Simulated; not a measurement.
Refining one setting for the (101) slab of Be3P2 (parent structure as set up here; 10 atoms in the cell)

```yaml
crystal:
  lattice:
    - [3.47014, 0.00000, 0.00000]
    - [1.73507, 6.18604, 0.00000]
    - [0.00000, 0.00000, 20.20200]
  atoms:
    - { symbol: Be, position: [0.67683, 0.85633, 0.47142] }
    - { symbol: Be, position: [0.35101, 0.50797, 0.46886] }
    - { symbol: Be, position: [0.00265, 0.20469, 0.47398] }
    - { symbol: Be, position: [0.29483, 0.62032, 0.60145] }
    - { symbol: Be, position: [0.96901, 0.27196, 0.59889] }
    - { symbol: Be, position: [0.62065, 0.96868, 0.60400] }
    - { symbol: P, position: [0.50392, 0.20215, 0.41681] }
    - { symbol: P, position: [0.23173, 0.74652, 0.39600] }
    - { symbol: P, position: [0.12192, 0.96614, 0.54684] }
    - { symbol: P, position: [0.84973, 0.51052, 0.52603] }
```

Method: LDA (PW92), default PAW files made with PBE (plane waves).

The starting cell was generated: these elements placed on a structure prototype, without a prior relaxation; it need not be a known phase or ordering of this composition. The slab is cut from that crystal, and its faces are unrelaxed. Spin polarisation is off, though cut faces can carry moments; the slab shows no gap. The two faces of this cut differ, and no dipole correction was used. In the base run, forces exceed 1 eV/Å.

Held fixed: basis.ecutwfc = 420 eV; kpoints.mp_grid.grid = 8 8 1; hamiltonian.xc = lda; hamiltonian.pseudopotentials = {kind: paw} (the program's default PAW files); scf.occupations.method = gaussian; scf.occupations.width = 0.272 eV.

ΔF is the free energy per atom less that of the last row (16).

```csv
basis.ecutrho_ratio,ΔF (meV/atom),largest force (eV/Å)
2,-0.28,1.833
3,0.00,1.833
4,0.00,1.833
5,0.00,1.833
6,0.00,1.833
8,0.00,1.833
10,0.00,1.833
12,0.00,1.833
16,0.00,1.833
```

Largest force within 0.005 eV/Å of the last row: from basis.ecutrho_ratio = 2 on, the coarsest one. The value it settles on is 1.833 eV/Å at this level of theory and with the other settings as held.

Energy within 2 meV/atom of the last row: from basis.ecutrho_ratio = 2 on, the coarsest one.

Keys are those of the program.
